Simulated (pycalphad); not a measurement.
# Effect of Li content in Al-Cu-Li

Source of the numbers: pycalphad with the COST 507 light-alloy database (1999); pressure 1 atm. These are 1990s assessments: newer ones move some temperatures and phases. Amounts are mole fractions of atoms.

```json
[
 {"alloy": "Al-13.71Cu-0.14Li (at.%)", "liquidus (°C)": "575", "first solid": "fcc", "solidus (°C)": "546", "phases at 277 °C": "fcc 0.59, ALCU_THETA 0.41, ALCULI_TB under 0.01"},
 {"alloy": "Al-13.71Cu-0.58Li (at.%)", "liquidus (°C)": "574", "first solid": "fcc", "solidus (°C)": "542", "phases at 277 °C": "fcc 0.59, ALCU_THETA 0.36, ALCULI_TB 0.06"},
 {"alloy": "Al-13.71Cu-0.87Li (at.%)", "liquidus (°C)": "574", "first solid": "fcc", "solidus (°C)": "540", "phases at 277 °C": "fcc 0.59, ALCU_THETA 0.32, ALCULI_TB 0.09"},
 {"alloy": "Al-13.71Cu-1.74Li (at.%)", "liquidus (°C)": "572", "first solid": "fcc", "solidus (°C)": "533", "phases at 277 °C": "fcc 0.58, ALCU_THETA 0.22, ALCULI_TB 0.20"}
]
```

Database names, with the compositions (at.%) that they take in these runs: ALCU_THETA: Al 67 Cu 32; ALCULI_TB: Al 60 Cu 32 Li 8.
